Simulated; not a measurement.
# A failed many-body run on As (honeycomb bilayer)

What is wrong with this input for As (honeycomb bilayer)?

Main program and level: unnamed code; Bethe-Salpeter equation with static RPA screening on PBE, plane waves, PAW; PAW set soft_1.

## Step 1: Starting point

The cell holds 4 atoms: 4 As. Its edges and angles: a = 3.614 Å, b = 3.614 Å, c = 34.100 Å, α = 90.0°, β = 90.0°, γ = 120.0°. Regions: layer 1 (As-hc), 2 atoms (2 As); layer 2 (As-hc), 2 atoms (2 As). Vacuum lies along c.

The structure was relaxed with PBE-D3(BJ). The runs that relaxed it are not among those shown. The default PAW set here is soft_1. Its files were made with PBE. The Coulomb interaction is cut off across the vacuum.

## Step 2: First try

input.yaml reads:

```yaml
crystal:
  lattice:
    - [3.614021696, 0.0, 0.0]
    - [-1.807010848, 3.1298345985, 0.0]
    - [0.0, 0.0, 34.1]
  atoms:
    - { symbol: As, position: [0.3333333333, 0.6666666667, 0.4606872782] }
    - { symbol: As, position: [0.6666666667, 0.3333333333, 0.4201710997] }
    - { symbol: As, position: [0.0, 0.0, 0.5798289003] }
    - { symbol: As, position: [0.6666666667, 0.3333333333, 0.5394617589] }
  periodic: [true, true, false]
kpoints:
  mp_grid: { grid: [3, 3, 1] }
hamiltonian:
  xc: pbe
  pseudopotentials: { kind: paw, paw: { folder: soft_1 } }
scf:
  occupations: { method: fixed }
gw:
  n_empty_bands: 407
  ecut_chi: 60
  qp_bands: [v2, c2]
  qp_kpoints: band_edges
  screening: { model: contour_deformation }
  bse: { transition_bands: [v3, v1] }
```

On the command line:

```bash
$ dft run input.yaml --threads 4 --pin off --max-ram 17510MiB --backend cpu --events-out ev --progress --plain --runs-dir out
```

Numbers of over 12 decimals in the logs are rounded to 6 here.

Log:

```text
Error: inconsistent input (gw.bse.transition_bands): [v3, v1] must straddle the occupied bands, of which v1 is the highest — the excitonic basis needs ≥ 1 valence and ≥ 1 conduction band; widen the window across the gap
```

Run time: 0.05 s. Hardware: 4 threads of Arm Neoverse V1, shared host; peak memory 0.057 GiB.

**What went wrong?**

The run ended with an error.

The program's message: “Error: inconsistent input (gw.bse.transition_bands): [v3, v1] must straddle the occupied bands, of which v1 is the highest — the excitonic basis needs ≥ 1 valence and ≥ 1 conduction band; widen the wi …”

The fault: exciton window without empty bands. An electron-hole pair needs filled and empty bands in the window.

## Step 3: A better input

Light makes an electron and a hole together. The Bethe-Salpeter equation adds their screened attraction and their exchange, in a window of bands around the gap. The screening is rebuilt for this mesh, statically, with 221 empty bands and 100 eV, which need not match the G0W0 run that gave the shift.

input.yaml, the sections that differ from step 2:

```yaml
kpoints:
  mp_grid: { grid: [9, 9, 1] }
gw:
  n_empty_bands: 221
  ecut_chi: 100
  qp_bands: [v1, c1]
  qp_kpoints: []
  bse:
    transition_bands: [v6, c5]
    qp_source: scissors
    spin: both
    broadening: 0.05
    e_max: 5
    de: 0.05
    n_excitons: 12
    scissors: 0.761
# crystal, hamiltonian, scf: as in step 2
```

Log:

```text
[...]
Crystal: 4 atoms, lattice volume = 385.715 Å³
Basis set: ecut = 420 eV, 7433 PW (Γ)
Bands: 36, of which v1, the nominal top of the filled ones, is band 30 counted from 1 (29 counted from 0)
Symmetry: 6 space group operations
[...]
k-points: 12 of 81 (time reversal used)
[...]
iter 1 solved again at ethr=8.71e-4 eV; its pass at ethr=3.10e-3 eV (dr2=5.23e-1 eV) is discarded
[...]
SCF iter   9: F=-19424.502588 eV  HF=-19424.502588 eV  |F-HF|=1.60e-8  |Δ(HF+E_count)|=   8.04e-7  Δρ=3.68e-6  dr2=6.48e-8  ethr=1.67e-10  ⟨swp⟩=15.4  Hψ=2556  notcnv=0
SCF 1 converged in 9 iterations: F = -19424.502588 eV  dr2 = 6.48e-8
[...]
NSCF: frozen V_eff on 12 k-points
G₀W₀ screening: q 1/12
[... further progress lines ...]
BSE kernel: spin channel 1/2
BSE solve: spin channel 1/2
BSE kernel: spin channel 2/2
BSE solve: spin channel 2/2
[...]
SCF converged after 9 iterations
[...]
eigenvalues of the whole cell's RPA ε∞ on this k-mesh (on a slab, of 1 + 4πα/V) = 1.2223, 4.6902, 4.6902; static W/v taken at q = 0 is 0.411736
  no quasiparticle row is asked (gw.qp_kpoints: []): no self-energy is formed
--- BSE, the full Hamiltonian: transition bands 25..35 (1-based), QP source scissors Δ = 0.7610 eV, η = 0.0500 eV ---
  direct gap over the transition bands E_g = 1.9516 eV
  independent-particle ε₂ (isotropic): the first peak in photon energy that reaches 0.5 of the largest value on the photon grid stands at 2.5500 eV
  singlet: D = 2436 transitions (at most N_k N_v N_c = 81·6·6), matrices of 15.84 MB by symmetry, their asymmetry as assembled 2.89e-13
    solver: dense (2436 poles)
    ε₂ (isotropic): the first peak in photon energy that reaches 0.5 of the largest value on the photon grid stands at 2.9500 eV
    lowest excitons Ω (binding E_g − Ω): Ω1 = 1.5166 eV (0.4350 eV) Ω2 = 1.8223 eV (0.1293 eV) Ω3 = 1.8223 eV (0.1293 eV)
  triplet (exchange-off; dark — its exciton energies are the physical product): D = 2436 transitions (at most N_k N_v N_c = 81·6·6), matrices of 15.84 MB by symmetry, their asymmetry as assembled 2.90e-13
    solver: dense (2436 poles)
[...]
[key lines of the parts left out:]
Free energy (F): -19424.502588 eV
Fermi energy:    -4.555888 eV
```

It took 6.5 min on 4 threads; peak memory 2.3 GiB.

In the SCF lines HF is the Harris–Foulkes energy and dr2 the Hartree energy of the density residual, in eV; the loop may stop once dr2 is under the threshold and the program's other checks hold. Hψ counts applications of the Hamiltonian.

Numbers from this step:

* lowest singlet exciton: 1.517 eV
* binding of the lowest state below the direct gap: 0.4350 eV
* first strong exciton (over a fiftieth of the strongest listed): 1.835 eV
* direct gap of the transition levels: 1.952 eV
* transitions in the window: 2436
* lowest triplet exciton: 1.479 eV
* triplet binding: 0.4723 eV

The lowest singlet stands at 1.517 eV, 0.435 eV under the least direct gap on its mesh.

## Step 4: Outcome

```
first try  : refused after 0.05 s
better run : lowest singlet 1.52 eV (9×9×1 mesh, bands v6 to c5, scissors 0.761 eV, screening to 100 eV, broadening 0.05 eV)
```

What this shows: Without the fault the step runs. The lowest singlet lies at 1.517 eV, 0.435 eV below the direct gap of 1.952 eV; it is weak (under 2 % of the strongest listed), and the first strong state is at 1.835 eV. The mesh in the plane is coarse for a sheet; gap and any exciton binding can still move on denser ones. The many-body steps are scalar-relativistic: spin-orbit coupling is not in them.

[Paths, hosts, dates, memory and timing lines, banners, echoed tables and standing remarks are left out of the program output.]

[Logs are printed without paths, hosts, clocks, repeated set-up lines and the standing remarks that a program may print on its own settings, such as how far it seeks lower states.]

[Runs of the session that timed out or met a known fault of the program may be left out.]

[Cells called generated may have been cut or substituted from an entry of the Crystallography Open Database or the Materials Project.]

[Hosts, paths, dates, database ids (printed as entryN), source tags and the programs' standing remarks are cut or masked in the printed files.]
